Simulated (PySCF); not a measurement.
Gas-phase reaction: 3 GeHCl₃ + 2 GeH₃ → 5 GeHCl + 4 HCl

Computed with PySCF and rigid-rotor harmonic-oscillator thermochemistry at 1 bar. † marks an energy on the PBE0/def2-TZVP geometry and frequencies. MP2 freezes the core. Open shells (unrestricted): GeH₃ (multiplicity 2); the rest are closed-shell singlets. B3LYP is the form with VWN-RPA correlation. Ge: all electrons, no relativistic terms. GeH₃, GeHCl: computed as isolated molecules; such fragments, hydroxides, amides, oligomers or adducts are transient or little studied in the gas. MP2 isn't extrapolated to the basis-set limit; its ΔH°(298 K) is 669.0 kJ in def2-SVP and 661.3 kJ in def2-TZVPP. The harmonic model lacks anharmonicity and excited electronic states, which grow with temperature; levels with a mode under 35 cm⁻¹ are left out.

```tsv
level	ΔE electronic, kJ	ΔH°(298 K), kJ	ΔS°(298 K), J/K	ΔG°(2000 K), kJ
B3LYP/def2-TZVP†	457	432	621	-749
BLYP/def2-TZVP†	370	345	621	-836
MP2/def2-SVP†	694	669	621	-512
PBE/def2-TZVP†	516	492	621	-689
ωB97M-V/def2-TZVP†	559	534	621	-647
```
ΔH° is lowest at BLYP/def2-TZVP† and highest at MP2/def2-SVP†. No reference value is set beside these.
